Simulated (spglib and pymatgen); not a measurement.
CeC₂ in I4/mmm

```cif
data_C4Ce2
_chemical_formula_sum 'Ce2 C4'
_space_group_name_H-M_alt 'I4/mmm'
_space_group_IT_number 139
_space_group_name_Hall '-I 4 2'
_cell_length_a 3.76631
_cell_length_b 3.76631
_cell_length_c 6.29779
_cell_angle_alpha 90.000
_cell_angle_beta 90.000
_cell_angle_gamma 90.000
loop_
_atom_site_label
_atom_site_type_symbol
_atom_site_symmetry_multiplicity
_atom_site_Wyckoff_symbol
_atom_site_fract_x
_atom_site_fract_y
_atom_site_fract_z
_atom_site_occupancy
Ce1 Ce 2 a 0.00000 0.00000 0.00000 1
C1 C 4 e 0.00000 0.00000 0.39630 1
```

**Question.** Describe the stacking of atomic layers parallel to (110) and the surface mesh of an ideal cut.

**Answer.** Surface mesh 4.124 Å × 4.124 Å, angle 99.6°, area 16.77 Å². The stacking repeats (up to a lateral shift) every 2.663 Å. Layers (atoms within 0.1 Å grouped), per mesh:

| layer | height (Å) | atoms | formal charge | gap to next (Å) |
|---|---|---|---|---|
| 1 | 0.00 | C2 Ce | 0 | 2.66 |

With formal charges Ce +4, C -2: every layer is neutral, Tasker type I (non-polar).

Coordinates from mp-2839 of the Materials Project (computed, not measured). By spglib and pymatgen, symprec 0.01 Å.
